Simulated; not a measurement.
System: CH₃Si, charge -1, multiplicity 1. It need not be the lowest isomer of its formula. Whether it binds its extra electron was not tested at this geometry. 
Geometry from a B3LYP-D3(BJ)/def2-TZVP optimisation:
```xyz
5

C     -1.2522     0.0856    -0.0446
Si     0.4616     0.0157     0.0153
H     -1.7247    -0.9109    -0.0361
H      1.5021    -1.0964     0.0780
H      1.2737     1.2742     0.0118
```
Charge -1, spin multiplicity 1.

Basis-set convergence of Hartree-Fock and MP2 correlation energies (hartree) with the program. Cores are frozen in the correlated levels unless marked. No spin-orbit coupling. Non-relativistic.

The Hartree-Fock reference is unstable (checked in the largest basis), which strains HF and MP2. The T1 diagnostic of CCSD in the largest basis is 0.025, which is high, so the coupled-cluster rows are less sure than usual.

```csv
basis,functions,E(HF),"E(corr, MP2)"
def2-SVPD,68,-328.28774,-0.26758
def2-TZVPPD,136,-328.43659,-0.31258
def2-QZVPPD,238,-328.44836,-0.33082
```

Extrapolating the two largest sets (X = 3 and 4) as X^-3: E(corr) = (64·(-0.33082) - 27·(-0.31258))/37 = -0.3441 Eh, an estimate of the basis-set limit. The largest set recovers 96.1 % of it, the smallest 77.8 %.
